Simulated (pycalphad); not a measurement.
Computed with pycalphad from the COST 507 light-alloy database (1999), at 1 atm. The database dates from 1999; later assessments differ in places, in temperatures and in the compounds included. Kinetics are ignored, which matters at the lower temperatures.

Q: How does the equilibrium phase assembly of Mg-0.9353Cu-0.5295Al (wt.%) change on cooling from 777 °C to 77 °C?

A: 
| T (°C) | phases above | phases below |
|---|---|---|
| 644.2 | LIQUID | HCP_A3 + LIQUID |
| 518.0 | HCP_A3 + LIQUID | HCP_A3 + LAVES_C15 + LIQUID |
| 513.6 | HCP_A3 + LAVES_C15 + LIQUID | HCP_A3 + LAVES_C15 |
| 300.2 | HCP_A3 + LAVES_C15 | HCP_A3 + LAVES_C15 + LAVES_C36 |
| 280.2 | HCP_A3 + LAVES_C15 + LAVES_C36 | HCP_A3 + LAVES_C36 |
| 87.7 | HCP_A3 + LAVES_C36 | HCP_A3 + LAVES_C36 + QPHASE |
Changes were sought between steps of 20 K, so a narrower field can be missed.

Database names, with the compositions (at.%) that they take in these runs: LAVES_C15: Cu 40-43 Mg 33 Al 23-27; LAVES_C36: Cu 31-36 Al 31-36 Mg 33; QPHASE: Al 44 Mg 38 Cu 19. HCP_A3 is hcp.
